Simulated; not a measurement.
Job for the program: U-PBE/def2-TZVPP on I3Nb (SMILES [I][Nb]([I])[I]), 2S+1 = 3, a spin state set in the input, which need not be the lowest. Elements past Kr take the def2 small-core potentials; no spin–orbit coupling.

Input for the program:
```yaml
crystal:
  periodic: [false, false, false]
  atoms:
    - {symbol: Nb, position_ang: [0.05328660, -0.00694737, 0.02829607]}
    - {symbol: I, position_ang: [-2.12650359, -1.46617791, -0.34894930]}
    - {symbol: I, position_ang: [-0.11364815, 2.35006961, -1.17033729]}
    - {symbol: I, position_ang: [2.12887741, -0.80997905, 1.43484636]}
basis:
  gaussian:
    orbitals: def2-TZVPP
hamiltonian:
  xc: {name: PBE}
magnetization: {spin_polarized: true, initial_magnetization: 2}
```

Output:

```
WARN dft: RAYON_NUM_THREADS=4 ignored (pool sized by the plan → 4); use --threads N
Functional definition: PBE
integrals: 0.16 GiB planned
1430 factors; their error is unknown
mean field: 1.20 GiB planned
mean field evaluation 1: about -25851.3036 eV, gradient 3.5e1 eV
mean field evaluation 2: about -25785.2181 eV, gradient 9.5e1 eV
mean field evaluation 4: about -25856.2895 eV, gradient 1.3e1 eV
mean field evaluation 8: about -25857.1726 eV, gradient 4.4e-1 eV
mean field evaluation 16: about -25857.1551 eV, gradient 6.9e-3 eV
mean field evaluation 32: about -25856.7990 eV, gradient 6.0e0 eV
mean field evaluation 64: about -25856.6126 eV, gradient 9.9e-2 eV
mean field -25857.15505385 eV, -950.2329216197 hartree, gradient 6.4e-6 eV, S^2 2.022761; 10 other end points of the search recorded, 0 dependent functions left out
reference -25857.15509357 eV, -950.2329230794 hartree; 45, 43 occupied and 161, 163 virtual orbitals, 1430 factors
Total energy: -25857.15509357 eV, -950.2329230794 hartree
```

The calculation finished and met its thresholds.

Cost: about 60 core-seconds (a rough figure).
